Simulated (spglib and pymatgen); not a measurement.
**TaNi$_{3}$: a form to analyse**

```cif
data_Ni6Ta2
_chemical_formula_sum 'Ta2 Ni6'
_space_group_name_H-M_alt 'Pmmn :1'
_space_group_IT_number 59
_space_group_name_Hall 'P 2 2ab -1ab'
_cell_length_a 4.20695
_cell_length_b 5.06736
_cell_length_c 4.50834
_cell_angle_alpha 90.000
_cell_angle_beta 90.000
_cell_angle_gamma 90.000
loop_
_space_group_symop_operation_xyz
  'x, y, z'
  '-x, -y, z'
  'x+1/2, -y+1/2, -z'
  '-x+1/2, y+1/2, -z'
  '-x+1/2, -y+1/2, -z'
  'x+1/2, y+1/2, -z'
  '-x, y, z'
  'x, -y, z'
loop_
_atom_site_label
_atom_site_type_symbol
_atom_site_symmetry_multiplicity
_atom_site_Wyckoff_symbol
_atom_site_fract_x
_atom_site_fract_y
_atom_site_fract_z
_atom_site_occupancy
Ta1 Ta 2 a 0.00000 0.00000 0.34972 1
Ni1 Ni 2 b 0.00000 0.50000 0.31846 1
Ni2 Ni 4 e 0.50000 0.25065 0.15787 1
```

### Question
List the strongest reflections for Mo Kα radiation (λ = 0.71073 Å).

### Answer
Simulated powder pattern, Mo Kα, λ = 0.71073 Å (kinematic, ideal powder, no thermal factors, no anomalous dispersion; the 30 strongest lines at most, above 1 %, up to 2θ = 45°):

```tsv
2θ (°)	d (Å)	I/Imax (%)	hkl
9.04	4.508	7.3	(001)
12.11	3.368	15	(011)
12.61	3.237	25	(110)
13.27	3.076	15	(101)
15.54	2.629	14	(111)
16.13	2.534	6.8	(020)
18.14	2.254	8.5	(002)
18.52	2.209	30	(021)
19.45	2.103	44	(200)
19.87	2.060	9.2	(012)
20.61	1.987	61	(102)
20.94	1.956	100	(121)
22.98	1.784	6.5	(211)
25.37	1.618	4.4	(220)
26.21	1.567	3.9	(130)
26.27	1.563	6.3	(122)
26.72	1.538	5.6	(202)
26.98	1.523	20	(221)
27.95	1.472	7.4	(212)
30.22	1.363	4.8	(113)
30.49	1.352	5.5	(032)+(310)
31.92	1.293	18	(023)
32.58	1.267	9.2	(040)
34.73	1.191	12	(302)
34.94	1.184	20	(321)
37.65	1.101	21	(223)
38.10	1.089	5.3	(104)
38.23	1.085	11	(240)
38.86	1.068	17	(142)
39.50	1.052	4.7	(400)
```

Coordinates from mp-891 of the Materials Project (computed, not measured). Worked out with spglib and pymatgen to 0.01 Å.
